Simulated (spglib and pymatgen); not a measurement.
Co structure problem

Input:

```
Co
1.0
    2.48736     0.00000     0.00000
   -1.24368     2.15412     0.00000
    0.00000     0.00000     4.06329
Co
2
Direct
  0.66667   0.33333   0.25986
  0.33333   0.66667   0.74014
```

Task: Reduce this cell to its standard setting and name the space group.

Result: Trigonal, point group -3m, Pearson symbol hP2; the primitive cell holds 2 atoms. Sites, in one of the equivalent choices of origin:

Space group P-3m1 (No. 164); a = b = 2.4874 Å, c = 4.0633 Å, α = β = 90.00°, γ = 120.00°

```tsv
atom	site	symmetry	x	y	z
Co	2d	3m.	0.6667	0.3333	0.2599
```

Coordinates from mp-1271142 of the Materials Project (computed, not measured). (spglib and pymatgen; tolerance 0.01 Å.)
